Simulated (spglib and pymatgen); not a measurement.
# Tb4C2Br3 in Pnma

Space group Pnma (No. 62); a = 10.792 Å, b = 3.698 Å, c = 20.409 Å, α = β = γ = 90.00°

| atom | site | symmetry | x | y | z |
|---|---|---|---|---|---|
| Tb | 4c | .m. | 0.3671 | 0.2500 | 0.0794 |
| Tb | 4c | .m. | 0.3693 | 0.2500 | 0.2445 |
| Tb | 4c | .m. | 0.1341 | 0.7500 | 0.1687 |
| Tb | 4c | .m. | 0.1032 | 0.7500 | 0.3295 |
| C | 4c | .m. | 0.1175 | 0.2500 | 0.2509 |
| C | 4c | .m. | 0.1303 | 0.2500 | 0.6557 |
| Br | 4c | .m. | 0.1143 | 0.2500 | 0.0547 |
| Br | 4c | .m. | 0.1288 | 0.2500 | 0.4537 |
| Br | 4c | .m. | 0.1330 | 0.2500 | 0.8579 |

Task: Do the factor-group analysis of the Γ-point phonons.

Result: Point group mmm, 36 atoms in the primitive cell, 108 modes. Γ = 18Ag + 9B1g + 18B2g + 9B3g + 9Au + 18B1u + 9B2u + 18B3u. Acoustic: B1u + B2u + B3u. IR active: 17B1u + 8B2u + 17B3u. Raman active: 18Ag + 9B1g + 18B2g + 9B3g. Silent: 9Au. (Labels as in phonopy's character tables, standard setting.)

Structure: Materials Project mp-1208505, relaxed with DFT. Analysis: spglib and pymatgen, 0.01 Å.
